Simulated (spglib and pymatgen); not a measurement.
Space group P2₁/c (No. 14); a = 4.730 Å, b = 9.578 Å, c = 7.984 Å, α = 90.00°, β = 125.84°, γ = 90.00°

| atom | site | symmetry | x | y | z |
|---|---|---|---|---|---|
| Cu | 2a | -1 | 0.0000 | 0.0000 | 0.0000 |
| Ni | 4e | 1 | 0.1748 | 0.3744 | 0.1482 |
| P | 4e | 1 | 0.6604 | 0.1763 | 0.1497 |
| O | 4e | 1 | 0.3873 | 0.8888 | 0.0461 |
| O | 4e | 1 | 0.7848 | 0.3274 | 0.1747 |
| O | 4e | 1 | 0.0839 | 0.5824 | 0.1600 |
| O | 4e | 1 | 0.2982 | 0.1758 | 0.1149 |

Task: List all atoms of the conventional cell.

Result: 26 atoms, in fractional coordinates:

```csv
atom,x,y,z
Cu,0.0000,0.0000,0.0000
Cu,0.0000,0.5000,0.5000
Ni,0.1748,0.1256,0.6482
Ni,0.1748,0.3744,0.1482
Ni,0.8252,0.6256,0.8518
Ni,0.8252,0.8744,0.3518
P,0.3396,0.6763,0.3503
P,0.3396,0.8237,0.8503
P,0.6604,0.1763,0.1497
P,0.6604,0.3237,0.6497
O,0.3873,0.6112,0.5461
O,0.3873,0.8888,0.0461
O,0.6127,0.1112,0.9539
O,0.6127,0.3888,0.4539
O,0.2152,0.6726,0.8253
O,0.2152,0.8274,0.3253
O,0.7848,0.1726,0.6747
O,0.7848,0.3274,0.1747
O,0.0839,0.5824,0.1600
O,0.0839,0.9176,0.6600
O,0.9161,0.0824,0.3400
O,0.9161,0.4176,0.8400
O,0.2982,0.1758,0.1149
O,0.2982,0.3242,0.6149
O,0.7018,0.6758,0.3851
O,0.7018,0.8242,0.8851
```

Structure: Materials Project mp-510642, relaxed with DFT. Analysis: spglib and pymatgen, 0.01 Å.
